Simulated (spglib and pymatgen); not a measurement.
```
CELL_PARAMETERS angstrom
      3.89088     0.00000     0.00000
      0.00000     3.89088     0.00000
      0.00000     0.00000     7.51665
ATOMIC_POSITIONS crystal
  Sm 0.00000 0.50000 0.29874
  Sm 0.50000 0.00000 0.70126
  Co 0.00000 0.00000 0.00000
  Co 0.50000 0.50000 0.00000
  P  0.00000 0.50000 0.83673
  P  0.50000 0.00000 0.16327
```

Question: Convert this structure to an XYZ file.

Answer: 
```xyz
6
Lattice="3.8909 0.0000 0.0000 0.0000 3.8909 0.0000 0.0000 0.0000 7.5167" Properties=species:S:1:pos:R:3 pbc="T T T"
Sm     0.0000     1.9454     2.2455
Sm     1.9454     0.0000     5.2711
Co     0.0000     0.0000     0.0000
Co     1.9454     1.9454     0.0000
P      0.0000     1.9454     6.2894
P      1.9454     0.0000     1.2272
```

Structure: Materials Project mp-1019099, relaxed with DFT. Analysis: spglib and pymatgen, 0.01 Å.
